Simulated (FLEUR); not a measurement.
## Convergence study of the k-point mesh for BaF₂ (I4mm, 3 atoms in the cell)

```yaml
crystal:
  lattice:
    - [0.00000, 3.09070, 3.09070]
    - [3.09070, 0.00000, 3.09070]
    - [3.09070, 3.09070, 0.00000]
  atoms:
    - { symbol: Ba, position: [0.00809, 0.00809, 0.99191] }
    - { symbol: F, position: [0.25000, 0.25000, 0.25000] }
    - { symbol: F, position: [0.75000, 0.75000, 0.75000] }
```

Computed with PBE, all-electron FLAPW (FLEUR), scalar-relativistic valence run with FLEUR.

Base settings: Kmax = 3.8 1/bohr; GmaxXC = 13.3 1/bohr; xcFunctional = pbe; jspins = 1; l_soc = F; mode = hist; fermiSmearingEnergy = 0.00036749 Htr; mesh (inpgen div1-3) = 3 3 3; inpgen gamma flag = false; Gmax = 13.3 1/bohr.

Moved along: kpt_gamma.

The second cell is the first with its lattice scaled by 0.98.

Only quantities that move along the ladder and can be compared are tabulated.

Core times come from one kind of shared machine, to one figure; runs under 30 s give none.

The starting cell has typed, rounded lattice constants, without a prior relaxation at this level. Its lattice was rescaled by up to half a per cent. One atom was moved a little off its site on purpose. Values depend on the basis (sphere radii, cutoffs, local orbitals), which need not be converged.

```csv
kpt_div,free energy less the last step's (meV/atom),energy of the compressed cell less the first (meV/atom),gap on the mesh (eV),core time / last (rough)
2 2 2,27.58,29.31,7.111,0.04
3 3 3,7.19,18.28,7.105,0.05
4 4 4,2.41,27.03,7.038,0.06
5 5 5,3.15,23.07,7.042,0.08
6 6 6,0.47,28.12,7.060,0.1
7 7 7,-0.65,27.91,7.050,0.1
9 9 9,0.95,28.87,7.032,0.2
10 10 10,0.55,28.54,7.041,0.4
12 12 12,0.44,28.29,7.036,0.3
15 15 15,0.00,29.17,7.036,1
```

Coarsest kpt_div that holds the free energy within 2 meV/atom of the last step, with all finer ones: 6 6 6, at about 0.1 of the last step's time; the step before is off by 3.1 meV/atom.

Coarsest kpt_div that holds the energy of the compressed cell less the first within 2 meV/atom of the last step, with all finer ones: 6 6 6, at about 0.1 of the last step's time; the step before is off by 6.1 meV/atom.

The gap on the mesh jumps up and down from mesh to mesh; it is no smooth measure of convergence.
